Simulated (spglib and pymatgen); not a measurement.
Space group Pnma (No. 62); a = 7.484 Å, b = 4.018 Å, c = 16.453 Å, α = β = γ = 90.00°

```json
[
 {"atom": "La", "site": "4c", "symmetry": ".m.", "x": "0.1740", "y": "0.2500", "z": "0.0592"},
 {"atom": "La", "site": "4c", "symmetry": ".m.", "x": "0.0483", "y": "0.2500", "z": "0.2826"},
 {"atom": "Zn", "site": "4c", "symmetry": ".m.", "x": "0.1274", "y": "0.2500", "z": "0.8515"},
 {"atom": "Zn", "site": "4c", "symmetry": ".m.", "x": "0.0010", "y": "0.7500", "z": "0.4420"},
 {"atom": "Rh", "site": "4c", "symmetry": ".m.", "x": "0.2481", "y": "0.2500", "z": "0.6838"},
 {"atom": "Rh", "site": "4c", "symmetry": ".m.", "x": "0.2380", "y": "0.2500", "z": "0.4329"}
]
```

Problem. Compute the powder pattern for Cu Kα radiation (λ = 1.54184 Å).

Solution. Simulated powder pattern, Cu Kα, λ = 1.54184 Å (kinematic, ideal powder, no thermal factors, no anomalous dispersion; the 30 strongest lines at most, above 1 %, up to 2θ = 90°):

```
2θ (°)  d (Å)  I/Imax (%)       hkl
------  -----  ----------  --------
23.78   3.742         7.6     (200)
26.16   3.406         9.9     (202)
29.66   3.012         8.1     (105)
30.04   2.974          12     (113)
32.70   2.738          41     (210)
33.17   2.701          13     (211)
33.39   2.683          61     (114)
35.25   2.546          52     (015)
36.36   2.471          22     (205)
36.43   2.466          19     (301)
36.68   2.450         100     (213)
37.31   2.410         9.0     (115)
40.21   2.242          11     (107)
42.37   2.133          22     (304)
42.97   2.105          27     (215)
43.03   2.102         8.3     (311)
44.03   2.057          18     (008)
45.13   2.009          42     (020)
51.62   1.771         8.7     (403)
55.30   1.661          12     (412)
59.28   1.559          10     (225)
59.33   1.558         8.7     (321)
63.62   1.462          13     (324)
64.88   1.437          11     (028)
66.96   1.398          10     (511)
67.68   1.384         7.9     (319)
70.95   1.328         6.7     (423)
71.93   1.313         9.6  (2 1 11)
77.70   1.229          11     (233)
79.59   1.204         6.6     (517)
```

The structure is the DFT-relaxed one (GGA, GGA+U or r2SCAN) of Materials Project entry mp-570525. (spglib and pymatgen; tolerance 0.01 Å.)
